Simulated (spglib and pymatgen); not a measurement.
Space group Fm-3m (No. 225); a = b = c = 11.477 Å, α = β = γ = 90.00°

```tsv
atom	site	symmetry	x	y	z
Cs	8c	-43m	0.2500	0.2500	0.2500
In	4b	m-3m	0.5000	0.5000	0.5000
Bi	4a	m-3m	0.0000	0.0000	0.0000
Cl	24e	4m.m	0.0000	0.0000	0.2380
```

Task: How many optical modes are there at Γ, of which symmetry, and which show in IR and Raman spectra?

Result: Point group m-3m, 10 atoms in the primitive cell, 30 modes. Γ = A1g + Eg + T1g + 2T2g + 5T1u + T2u. Acoustic: T1u. IR active: 4T1u. Raman active: A1g + Eg + 2T2g. Silent: T1g + T2u. (Labels as in phonopy's character tables, standard setting.)

The structure is the DFT-relaxed one (GGA, GGA+U or r2SCAN) of Materials Project entry mp-1112889. (spglib and pymatgen; tolerance 0.01 Å.)
